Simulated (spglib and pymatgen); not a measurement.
This cell was written in a non-standard basis with a shifted origin.

```
CELL_PARAMETERS angstrom
      0.00000     6.06926   -15.70289
     -6.06926     0.00000     0.00000
      6.06926     0.00000    15.70289
ATOMIC_POSITIONS crystal
  Ga 0.55204 0.67835 0.99854
  Ga 0.38026 0.93692 0.58533
  Ga 0.05204 0.81999 0.64018
  Ga 0.12946 0.65816 0.05737
  Ga 0.12946 0.33858 0.23619
  Ga 0.20848 0.67835 0.65498
  Ga 0.38026 0.56142 0.20983
  Ga 0.13106 0.15976 0.05897
  Ga 0.70848 0.81999 0.29662
  Ga 0.55204 0.16355 0.14018
  Ga 0.88026 0.09230 0.24071
  Ga 0.38026 0.09230 0.74071
  Ga 0.88026 0.40604 0.55445
  Ga 0.88026 0.93692 0.08533
  Ga 0.20848 0.47643 0.79662
  Ga 0.70848 0.33479 0.15498
  Ga 0.88026 0.56142 0.70983
  Ga 0.63106 0.66136 0.55897
  Ga 0.62946 0.15976 0.55737
  Ga 0.13106 0.84018 0.23779
  Ga 0.05204 0.02191 0.49854
  Ga 0.38026 0.40604 0.05445
  Ga 0.62946 0.83698 0.73619
  Ga 0.63106 0.33858 0.73779
  Pd 0.38026 0.24917 0.39758
  Pd 0.88026 0.24917 0.89758
  Sm 0.88026 0.49967 0.14808
  Sm 0.38026 0.99867 0.14708
  Sm 0.38026 0.49967 0.64808
  Sm 0.88026 0.99867 0.64708
```

Question: What is the symmetry of this crystal? Give space group, standard cell and sites.

Answer: Tetragonal, point group 4/mmm, Pearson symbol tP30; the primitive cell holds 30 atoms. Sites, in one of the equivalent choices of origin:

Space group P4/nbm, origin choice 1 (No. 125); a = b = 6.069 Å, c = 15.703 Å, α = β = γ = 90.00°

```
atom  site  symmetry       x       y       z
----  ----  --------  ------  ------  ------
Sm      4h      2.mm  0.0000  0.5000  0.2505
Ga      4g       4..  0.0000  0.0000  0.1877
Ga      4g       4..  0.0000  0.0000  0.3431
Ga      8m       ..m  0.2508  0.2492  0.0894
Ga      8m       ..m  0.1718  0.3282  0.4292
Pd      2c      -42m  0.0000  0.5000  0.0000
```

The structure is the DFT-relaxed one (GGA, GGA+U or r2SCAN) of Materials Project entry mp-1193493. (spglib and pymatgen; tolerance 0.01 Å.)
